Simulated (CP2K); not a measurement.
CP2K run on CaZn2P2 (P-3m1, 5 atoms in the cell): self-consistent single point.

Computed with CP2K 2026.2 with PBEsol, GPW, DZVP-MOLOPT-SR-GTH basis, GTH-PBE potentials (GTH_POTENTIALS).

```
CELL_PARAMETERS angstrom
      4.01543     0.00000     0.00000
     -2.00772     3.47746     0.00000
      0.00000     0.00000     6.81288
ATOMIC_POSITIONS crystal
  Ca 0.00000 0.00000 0.00000
  Zn 0.33333 0.66667 0.63328
  Zn 0.66667 0.33333 0.36672
  P  0.66667 0.33333 0.73625
  P  0.33333 0.66667 0.26375
```

Reference input (self-consistent single point, DFT LDA (Pade form), GPW, DZVP-MOLOPT-SR-GTH basis, GTH-PADE potentials (GTH_POTENTIALS)): CUTOFF = 600 Ry; REL_CUTOFF = 50 Ry; SMEAR/METHOD = FERMI_DIRAC; ELECTRONIC_TEMPERATURE = 580.23 K; KPOINTS/SCHEME = MONKHORST-PACK 8 8 4; GAMMA_CENTERED = T; XC_FUNCTIONAL = PADE; Ca/BASIS_SET = DZVP-MOLOPT-SR-GTH-q10; Ca/POTENTIAL = GTH-PADE-q10; Zn/BASIS_SET = DZVP-MOLOPT-SR-GTH-q12; Zn/POTENTIAL = GTH-PADE-q12; P/BASIS_SET = DZVP-MOLOPT-SR-GTH-q5. This run's input differs from it in these lines:

```diff
@@ -44,3 +44,6 @@
     &XC
-      &XC_FUNCTIONAL PADE
+      &XC_FUNCTIONAL
+        &PBE
+          PARAMETRIZATION PBESOL
+        &END PBE
       &END XC_FUNCTIONAL
@@ -78,3 +81,3 @@
       BASIS_SET DZVP-MOLOPT-SR-GTH-q10
-      POTENTIAL GTH-PADE-q10
+      POTENTIAL GTH-PBE-q10
     &END KIND
@@ -82,3 +85,3 @@
       BASIS_SET DZVP-MOLOPT-SR-GTH-q12
-      POTENTIAL GTH-PADE-q12
+      POTENTIAL GTH-PBE-q12
     &END KIND
@@ -86,3 +89,3 @@
       BASIS_SET DZVP-MOLOPT-SR-GTH-q5
-      POTENTIAL GTH-PADE-q5
+      POTENTIAL GTH-PBE-q5
     &END KIND
```

Log, with long lists cut:

```
 SCF WAVEFUNCTION OPTIMIZATION

  Step     Update method      Time    Convergence         Total energy    Change
     1 NoMix/Diag. 0.30E+00      -     1.73477882      -171.2040550729 -1.71E+02
     2 Broy./Diag. 0.30E+00      -     0.05218093      -171.3440550545 -1.40E-01
     3 Broy./Diag. 0.30E+00      -     0.05374253      -170.7397929744  6.04E-01
     4 Broy./Diag. 0.30E+00      -     0.03959324      -170.5971548526  1.43E-01
     5 Broy./Diag. 0.30E+00      -     0.00505822      -170.6921330119 -9.50E-02
     6 Broy./Diag. 0.30E+00      -     0.00371891      -170.7198948570 -2.78E-02
   [... 5 lines left out ...]
    12 Broy./Diag. 0.30E+00      -     0.00003695      -170.6963803607  3.22E-04
    13 Broy./Diag. 0.30E+00      -     0.00000290      -170.6962858754  9.45E-05
    14 Broy./Diag. 0.30E+00      -     0.00000231      -170.6962691863  1.67E-05
    15 Broy./Diag. 0.30E+00      -     0.00000021      -170.6962604418  8.74E-06
  *** SCF run converged in    15 steps ***

  Overlap energy of the core charge distribution:               0.00000000056207
  Self energy of the core charge distribution:               -264.43430616028184
  Core Hamiltonian energy:                                     74.74146063298187
  Hartree energy:                                              45.16342875468485
  Exchange-correlation energy:                                -26.16684319382144
  Electronic entropic energy:                                  -0.00000047589086
  Fermi energy:                                                 0.23828285573903

  Total energy:                                              -170.69626044176360
  Total energy (extrapolated to T->0):                       -170.69626020381816

   [... lines left out ...]

 STRESS| Analytical stress tensor [bar]
 STRESS|                        x                   y                   z
 STRESS|      x       -7.18831794623E+03   7.42847999677E+00  -1.45697068223E-01
 STRESS|      y        7.42847999677E+00  -7.17730258102E+03   3.85293265262E-01
 STRESS|      z       -1.45697068223E-01   3.85293265262E-01  -1.09984899943E+04
 STRESS| 1/3 Trace                                            -8.45470350719E+03
```

The run converged in 15 iterations. Against the reference run the pressure goes from -3.80 to -0.85 GPa, the largest force goes from 0.019 to 0.070 eV/Å and the gap on the mesh goes from 0.708 to 0.731 eV.

The starting cell comes from a database of computed structures (which also holds hypothetical and non-ambient phases and stackings), without a prior relaxation at this level. Values carry the incompleteness of an atom-centred basis. The potentials were made for another functional than the one used.

Cost on one core of a shared machine: roughly 70 s.
